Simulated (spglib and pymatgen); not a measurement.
Consider the following.

```yaml
crystal:
  lattice:
    - [6.81223, 0.00000, 0.00000]
    - [-3.40611, 5.89956, 0.00000]
    - [0.00000, 0.00000, 5.26544]
  atoms:
    - { symbol: Dy, position: [0.17556, 0.35113, 0.25000] }
    - { symbol: Dy, position: [0.82444, 0.64887, 0.75000] }
    - { symbol: Dy, position: [0.82444, 0.17556, 0.75000] }
    - { symbol: Dy, position: [0.17556, 0.82444, 0.25000] }
    - { symbol: Dy, position: [0.64887, 0.82444, 0.25000] }
    - { symbol: Dy, position: [0.35113, 0.17556, 0.75000] }
    - { symbol: Al, position: [0.33333, 0.66667, 0.75000] }
    - { symbol: Al, position: [0.66667, 0.33333, 0.25000] }
```

Problem. Find the space group, the conventional cell and the occupied Wyckoff positions.

Solution. Hexagonal, point group 6/mmm, Pearson symbol hP8; the primitive cell holds 8 atoms. Sites, in one of the equivalent choices of origin:

Space group P6₃/mmc (No. 194); a = b = 6.812 Å, c = 5.265 Å, α = β = 90.00°, γ = 120.00°

| atom | site | symmetry | x | y | z |
|---|---|---|---|---|---|
| Dy | 6h | mm2 | 0.1756 | 0.3511 | 0.2500 |
| Al | 2d | -6m2 | 0.6667 | 0.3333 | 0.2500 |

The structure is the DFT-relaxed one (GGA, GGA+U or r2SCAN) of Materials Project entry mp-1184122. (spglib and pymatgen; tolerance 0.01 Å.)
